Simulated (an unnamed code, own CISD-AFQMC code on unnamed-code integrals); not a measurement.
H2AlBCl, SMILES `[BH2][Al-][Cl]` (near-degenerate singlet) (charge -1, multiplicity 1). This singlet lies within 0.05 eV of the relaxed triplet at the level B3LYP/aug-cc-pVTZ // PBE0-D3(BJ)/def2-TZVPD (unnamed code).

Cartesian coordinates (Å):
```xyz
5

B     -0.7553     0.2214    -0.3808
Al     0.7086    -0.4448     0.9181
Cl     2.8839    -0.4420     0.4348
H     -1.5136    -0.5984    -0.8686
H     -1.3237     1.2638    -0.1035
```
Charge -1, spin multiplicity 1.

Frozen-core correlation energies in aug-cc-pVDZ at a geometry from PBE0-D3(BJ)/def2-TZVPD, on an HF energy of -727.29280 Ha (<S^2> = 0.00, restricted and unstable towards unrestricted orbitals). Wave-function levels are from the unnamed code, the walk from an own CISD-AFQMC code on the unnamed code integrals (time step 0.005/Ha, trial state from CCSD amplitudes, largest double 0.07).

```csv
level,correlation energy (mHa)
MP2,-307.8
CCSD,-351.5
CCSD(T),-365.1
```

**Question.** What correlation energy does phaseless AFQMC give, and where does it lie among these levels?

**Answer.** -368.1 ± 0.4 mHa (one standard error). AFQMC minus each level: MP2 -60.3 mHa, CCSD -16.5 mHa, CCSD(T) -3.0 mHa.
